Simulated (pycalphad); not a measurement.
**Phase fractions of Al-2.95Li-1.56Mg (at.%)**

CALPHAD calculation (pycalphad, COST 507 light-alloy database (1999)), 1 atm. The data set is of 1999 and partly superseded. Phase fractions are per mole of atoms. Diffusion is slow at the low end, where real alloys seldom reach equilibrium.

```json
[
 {"T (K)": "940", "liquid": "1.000", "fcc": "-", "ALLI": "-", "ALMG_BETA": "-"},
 {"T (K)": "900", "liquid": "-", "fcc": "…", "ALLI": "-", "ALMG_BETA": "-"},
 {"T (K)": "500", "liquid": "-", "fcc": "0.994", "ALLI": "0.006", "ALMG_BETA": "-"},
 {"T (K)": "460", "liquid": "-", "fcc": "…", "ALLI": "…", "ALMG_BETA": "-"},
 {"T (K)": "420", "liquid": "-", "fcc": "0.963", "ALLI": "0.037", "ALMG_BETA": "-"},
 {"T (K)": "380", "liquid": "-", "fcc": "0.950", "ALLI": "0.047", "ALMG_BETA": "0.003"}
]
```

Problem. Fill in the missing entries.

Solution. 
- 900, fcc: 1.000
- 460, fcc: 0.977
- 460, ALLI: 0.023

Database names, with the compositions (at.%) that they take in these runs: ALLI: Al 52 Li 47; ALMG_BETA: Al 61 Mg 39.
